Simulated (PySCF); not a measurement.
Dipole moment (D) of eight compounds of closed-shell metals: PBE beside ωB97X, computed with PySCF for isolated molecules in the bases named; differences from unrounded values. The eight are the first of their class met in an unordered collection, after screening for sound electronic states; none was chosen by its value, except that the dipole had to exceed 0.05 D. Each molecule has one DFT geometry for both levels.

```json
[
 {"molecule": "Ga(F)2(Cl)(OH2) (ClF2GaH2O), SMILES O.[Ga]([F])([F])[Cl] (of its parts, which are bonded in the computed structure), neutral, multiplicity 1", "basis": "def2-TZVP", "ωB97X": "4.23", "PBE": "4.13", "difference": "-0.10"},
 {"molecule": "C2H7Ga, SMILES C[CH2][GaH2]", "basis": "def2-TZVPD", "ωB97X": "0.72", "PBE": "…", "difference": "…"},
 {"molecule": "Al(Me)2(NCO) (C₃H₆AlNO), SMILES [N](=C=O)[Al]([CH3])[CH3]", "basis": "def2-TZVP", "ωB97X": "3.06", "PBE": "2.92", "difference": "-0.14"},
 {"molecule": "Al(Cl)2(SMe) (CH₃AlCl₂S), SMILES C[S][Al]([Cl])[Cl]", "basis": "def2-TZVP", "ωB97X": "2.06", "PBE": "2.07", "difference": "0.00"},
 {"molecule": "Al(CF3)(F)(OH) (CHAlF₄O), SMILES [OH][Al]([F])[C](F)(F)F", "basis": "def2-TZVP", "ωB97X": "2.70", "PBE": "…", "difference": "…"},
 {"molecule": "Al(Me)(OMe)(SH) (C₂H₇AlOS), SMILES [Al]([O]C)([SH])[CH3]", "basis": "def2-TZVP", "ωB97X": "0.95", "PBE": "0.90", "difference": "-0.04"},
 {"molecule": "GaH₃O₂Se, SMILES [OH][Ga]([OH])[SeH]", "basis": "def2-TZVP", "ωB97X": "1.05", "PBE": "…", "difference": "…"},
 {"molecule": "Al(AsH2)(H)(OMe) (CH₆AlAsO), SMILES C[O][AlH][AsH2]", "basis": "def2-TZVP", "ωB97X": "1.20", "PBE": "0.98", "difference": "-0.23"}
]
```

Question: Complete the blanks. (Estimate from the structure and the level; the computed values follow.)

Answer: 
- Al(CF3)(F)(OH) (CHAlF₄O), SMILES [OH][Al]([F])[C](F)(F)F, PBE: 2.44
- Al(CF3)(F)(OH) (CHAlF₄O), SMILES [OH][Al]([F])[C](F)(F)F, difference: -0.26
- C2H7Ga, SMILES C[CH2][GaH2], PBE: 0.80
- C2H7Ga, SMILES C[CH2][GaH2], difference: 0.08
- GaH₃O₂Se, SMILES [OH][Ga]([OH])[SeH], PBE: 0.97
- GaH₃O₂Se, SMILES [OH][Ga]([OH])[SeH], difference: -0.07

PBE lies below ωB97X in 6 and above it in 1 of the eight; the mean signed difference is -0.10 and the largest -0.26 D.
